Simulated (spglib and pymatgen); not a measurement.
# CeCoGe in P4/nmm

Space group P4/nmm, origin choice 1 (No. 129); a = b = 4.260 Å, c = 6.538 Å, α = β = γ = 90.00°

| atom | site | symmetry | x | y | z |
|---|---|---|---|---|---|
| Ce | 2c | 4mm | 0.5000 | 0.0000 | 0.3082 |
| Co | 2a | -4m2 | 0.0000 | 0.0000 | 0.0000 |
| Ge | 2c | 4mm | 0.0000 | 0.5000 | 0.1877 |

### Question
What layers does a cut along (001) meet, and what is the surface unit cell?

### Answer
Surface mesh 4.260 Å × 4.260 Å, angle 90.0°, area 18.14 Å². The stacking repeats (up to a lateral shift) every 6.538 Å. Layers (atoms within 0.1 Å grouped), per mesh:

```tsv
layer	height (Å)	atoms	gap to next (Å)
1	0.00	Ce	0.79
2	0.79	Ge	1.23
3	2.01	Co2	1.23
4	3.24	Ge	0.79
5	4.03	Ce	2.51
```

Structure: Materials Project mp-21339, relaxed with DFT. (spglib and pymatgen; tolerance 0.01 Å.)
